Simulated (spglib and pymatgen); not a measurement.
```cif
data_Al3Li
_chemical_formula_sum 'Li1 Al3'
_space_group_name_H-M_alt 'Pm-3m'
_space_group_IT_number 221
_space_group_name_Hall '-P 4 2 3'
_cell_length_a 3.99584
_cell_length_b 3.99584
_cell_length_c 3.99584
_cell_angle_alpha 90.000
_cell_angle_beta 90.000
_cell_angle_gamma 90.000
loop_
_atom_site_label
_atom_site_type_symbol
_atom_site_symmetry_multiplicity
_atom_site_Wyckoff_symbol
_atom_site_fract_x
_atom_site_fract_y
_atom_site_fract_z
_atom_site_occupancy
Li1 Li 1 a 0.00000 0.00000 0.00000 1
Al1 Al 3 c 0.00000 0.50000 0.50000 1
```

**Question.** Which lines does a powder of this crystal give with neutron radiation (λ = 1.5401 Å)?

**Answer.** Simulated powder pattern, neutron, λ = 1.5401 Å (kinematic, ideal powder, no thermal factors, coherent scattering alone; the 30 strongest lines at most, above 1 %, up to 2θ = 90°):

```tsv
2θ (°)	I/Imax (%)	hkl
22.22	86	(100)
31.63	88	(110)
39.00	100	(111)
45.34	57	(200)
51.05	75	(210)
56.33	64	(211)
66.06	63	(220)
70.64	58	(221)+(300)
75.09	43	(310)
79.46	100	(311)
83.76	32	(222)
88.03	36	(320)
```

The structure is the DFT-relaxed one (GGA, GGA+U or r2SCAN) of Materials Project entry mp-10890. By spglib and pymatgen, symprec 0.01 Å.
